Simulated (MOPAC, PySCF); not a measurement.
C$_{3}$H$_{8}$O, SMILES `C(C)(C)O` (C–C–O–H torsion 53°), neutral singlet in the gas phase. 

Cartesian coordinates (Å):
SMILES: CC(C)O
```xyz
12

C     -0.5915     1.0429     0.1980
C     -0.2323    -0.3872    -0.1571
C      1.2503    -0.5665    -0.3874
O     -0.8803    -0.7978    -1.3519
H     -0.0909     1.3561     1.1175
H     -0.2928     1.7179    -0.6080
H     -1.6691     1.1516     0.3550
H     -0.5415    -1.0455     0.6698
H      1.5861     0.0846    -1.1984
H      1.4706    -1.5989    -0.6638
H      1.8138    -0.3193     0.5145
H     -1.8223    -0.6378    -1.2548
```
Charge 0, multiplicity 1.

All levels are single points at this geometry (PBE0-D3(BJ)/def2-TZVP); Pople sets use spherical d functions. Orbital energies aren't observables, and empty levels follow the basis.

PBE/6-31G* in PySCF gives dipole (D) = 1.46.

Problem. Estimate the dipole (D) from each of these levels: PBE-D3(BJ)/def2-TZVP in PySCF; ωB97X-D3(BJ)/def2-TZVP in PySCF; B3LYP/3-21G in PySCF; B3LYP/6-311+G** in PySCF; B3LYP/6-31G* in PySCF; M06-2X/6-31G* in PySCF; HF/3-21G in PySCF; HF/6-31G* in PySCF; HF/STO-3G in PySCF; AM1 in MOPAC; PM6 in MOPAC; PM7 in MOPAC.

Solution. 
```
level                            dipole (D)
-------------------------------  ----------
PBE-D3(BJ)/def2-TZVP in PySCF          1.51
ωB97X-D3(BJ)/def2-TZVP in PySCF        1.63
B3LYP/3-21G in PySCF                   1.62
B3LYP/6-311+G** in PySCF               1.75
B3LYP/6-31G* in PySCF                  1.54
M06-2X/6-31G* in PySCF                 1.60
HF/3-21G in PySCF                      1.91
HF/6-31G* in PySCF                     1.76
HF/STO-3G in PySCF                     1.43
AM1 in MOPAC                           1.59
PM6 in MOPAC                           2.01
PM7 in MOPAC                           1.98
```
